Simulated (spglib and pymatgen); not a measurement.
## TaSe₂: one structure

A powder of TaSe2 is trigonal.

Simulated powder pattern, Ag Kα, λ = 0.560885 Å (kinematic, ideal powder, no thermal factors, no anomalous dispersion; the 18 strongest lines at most, above 1 %, up to 2θ = 30°):

| 2θ (°) | I/Imax (%) |
|---|---|
| 4.77 | 100 |
| 10.82 | 38 |
| 11.17 | 32 |
| 12.46 | 52 |
| 13.35 | 63 |
| 15.48 | 44 |
| 16.67 | 26 |
| 18.59 | 40 |
| 19.16 | 12 |
| 19.21 | 22 |
| 22.45 | 11 |
| 22.96 | 14 |
| 23.56 | 11 |
| 24.28 | 12 |
| 25.07 | 8.1 |
| 26.83 | 27 |
| 29.30 | 9.3 |
| 29.71 | 13 |

Problem. Assign Miller indices and find the cell.

Solution. Centring R, a = b = 3.472 Å, c = 20.218 Å, α = β = 90.00°, γ = 120.00°. Lines: 4.77° (0003), 10.82° (1 0 -1 1), 11.17° (0 1 -1 2), 12.46° (1 0 -1 4), 13.35° (0 1 -1 5), 15.48° (1 0 -1 7), 16.67° (0 1 -1 8), 18.59° (1 1 -2 0), 19.16° (0 0 0 12), 19.21° (1 1 -2 3), 22.45° (0 2 -2 4), 22.96° (2 0 -2 5), 23.56° (1 1 -2 9), 24.28° (0 2 -2 7), 25.07° (2 0 -2 8), 26.83° (1 1 -2 12), 29.30° (2 1 -3 4), 29.71° (1 2 -3 5). The structure behind the pattern has space group R3m, hexagonal axes (No. 160); the lines alone need not fix it.

Coordinates from mp-7834 of the Materials Project (computed, not measured). By spglib and pymatgen, symprec 0.01 Å.
